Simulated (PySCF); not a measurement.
Gas-phase reaction: 3 H3SiSiCl3 + 3 H2 → 5 SiH3Cl + SiCl4

Computed with PySCF and rigid-rotor harmonic-oscillator thermochemistry at 1 bar. † marks an energy on the PBE0/def2-TZVP geometry and frequencies; other levels use their own. 6-31G* has spherical d functions here. All species are closed-shell singlets. B3LYP is the form with VWN-RPA correlation. H3SiSiCl3: computed as isolated molecules; such fragments, hydroxides, amides, oligomers or adducts are transient or little studied in the gas.

```
level               ΔH°(298 K), kJ
------------------  --------------
B3LYP/6-31G*                   [?]
HF/6-31G*                      [?]
PBE0/def2-QZVP†                [?]
PBE0/def2-TZVP                  -2
r2SCAN/def2-TZVP†               14
ωB97M-V/def2-TZVP†             -14
```

Q: What belongs in the gaps?

A: 
- B3LYP/6-31G*, ΔH°(298 K), kJ: -22
- HF/6-31G*, ΔH°(298 K), kJ: -122
- PBE0/def2-QZVP†, ΔH°(298 K), kJ: -6
